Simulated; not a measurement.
Unnamed-code run on Sr4Bi2O (P1, 7 atoms in the cell): self-consistent single point.

Method of the run: PBE0, default PAW files made with PBE (plane waves; the unnamed code).

```xyz
7
Lattice="-2.5150 2.5150 8.8261 2.5150 -2.5150 8.8261 2.5150 2.5150 -8.8261" Properties=species:S:1:pos:R:3 pbc="T T T"
Sr     0.0216     0.0357    14.7736
Sr     0.0273     0.0229     3.0120
Sr     0.0297     2.4976     8.8474
Sr     2.5153     0.0089     8.7797
Bi    -0.0335     0.0479    11.2437
Bi    -0.0553    -0.0142     6.3266
O      0.0100    -0.0839    17.4421
```

Reference input (self-consistent single point, DFT, HSE06, plane waves, default PAW files made with PBE): basis.ecutwfc = 420 eV; kpoints.mp_grid.grid = 2 2 3; hamiltonian.xc = hse06; hamiltonian.pseudopotentials = {kind: paw} (the program's default PAW files); scf.occupations.method = gaussian; scf.occupations.width = 0.02 eV. This run's input differs from it in these lines:

Input for the unnamed code:
```diff
@@ -19,3 +19,3 @@
 hamiltonian:
-  xc: hse06
+  xc: pbe0
   pseudopotentials: { kind: paw }
```

The program printed (abridged):

```
   [... inner SCF lines left out ...]
SCF 1 stopped early in 5 iterations: F = -39545.246822 eV  dr2 = 4.21e-5
Functional: x = 0.75 pbe(κ = 0.804, μ = 0.2195149727645171) + 0.25 exact, c = pbe(β = 0.06672455060314922)
Exchange kernel: α = 0.2500, full range, Wigner–Seitz truncation, v(0) = 6652.1788 eV·Å³, q-mesh 2×2×3, nearest image of the exchange supercell L = 13.85 Å, …
SCF 2 stopped early in 8 iterations: F = -39556.604337 eV  dr2 = 6.58e-6
hybrid outer 1: dexx = +3.838e-2 eV, tail = 5.07e-5 eV
Exchange kernel: α = 0.2500, full range, Wigner–Seitz truncation, v(0) = 6652.1788 eV·Å³, q-mesh 2×2×3, nearest image of the exchange supercell L = 13.85 Å, …
SCF 3 converged in 6 iterations: F = -39556.604215 eV  dr2 = 3.93e-10
hybrid outer 2: dexx = +2.133e-6 eV, tail = 1.99e-8 eV, Δε = 2.13e-3 eV (about 4.76e-5 eV left of the loop's levels), ΔF = 8.62e-3 eV/Å (tail 8.61e-4)
hybrid SCF converged: 2 outer / 14 inner (+5 warm-up), last move |dexx| = 2.13e-6 eV, tail = 1.99e-8 eV
Stability not checked (fock_operator)
Free energy (F): -39556.604216 eV
Frozen-core exchange: fock
Internal energy: -39556.604216 eV  (E = F + TS)
E sigma→0 (E₀):  -39556.604216 eV
Fermi energy:    8.567918 eV
--- Forces (eV/Å), atoms counted from 1 ---
  atom   1  Sr    -0.06683716    -0.12003220    -0.05060696
  atom   2  Sr    -0.06092816    -0.00777291     0.12119179
  atom   3  Sr    -0.14784561     0.06023748    -0.30355332
  atom   4  Sr     0.01541882    -0.16677838    -0.09341595
   [... lines left out ...]
  atom   7  O     -0.02986539     0.37804777     0.06893260
--- Stress (GPa, compression-positive) ---
       -0.485851      -0.027143      -0.053855
       -0.027143      -0.251191      -0.051544
       -0.053855      -0.051544      -0.094952
  P = ⅓ Tr σ = -0.2773 GPa (-2.773 kbar)
  The stress holds the Pulay correction. Without it, at fixed plane waves, as pw.x and ABINIT print it: P = -0.3277 GPa
```

The run converged, with 19 iterations in all over 3 SCF loops. Against the reference run the pressure moves little (-0.24 to -0.28 GPa), the largest force hardly changes (0.381 to 0.385 eV/Å) and the gap on the mesh goes from 1.611 to 2.225 eV.

The starting cell comes from a database of computed structures (which also holds hypothetical and non-ambient phases and stackings), without a prior relaxation at this level. Its atoms were displaced at random from the sites of space group no. 107. Spin-orbit coupling is off. The unnamed code's pressure includes its estimate of the finite-basis (Pulay) stress.

Cost on one core of a shared machine: roughly 2 min.
